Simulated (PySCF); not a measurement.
Gas-phase reaction: 3 Br₂ + 2 BO = 2 BBr₃ + 2 O

Energies from PySCF (xtb for GFN2), thermal terms from the rigid-rotor harmonic-oscillator model, ideal gas at 1 bar. † marks an energy on the PBE0/def2-TZVP geometry and frequencies; other levels use their own. 6-31G* has spherical d functions here. Open shells (unrestricted): BO (multiplicity 2), O (multiplicity 3); the rest are closed-shell singlets. GFN2 has no spin-polarisation term. Spin-orbit splitting is ignored; it lowers the true energy and changes the entropy of O. B3LYP is the form with VWN-RPA correlation. Br: all electrons, no relativistic terms.

```csv
level,"ΔH°(298 K), kJ"
B3LYP/def2-TZVP†,5
GFN2-xTB,913
HF/6-31G*,[?]
M06-2X/def2-TZVP†,[?]
PBE0/def2-QZVP†,-56
PBE0/def2-SVP†,[?]
LDA/def2-TZVP†,75
```

Task: Some entries are withheld; supply them.

Result: 
- HF/6-31G*, ΔH°(298 K), kJ: -397
- M06-2X/def2-TZVP†, ΔH°(298 K), kJ: -25
- PBE0/def2-SVP†, ΔH°(298 K), kJ: -117
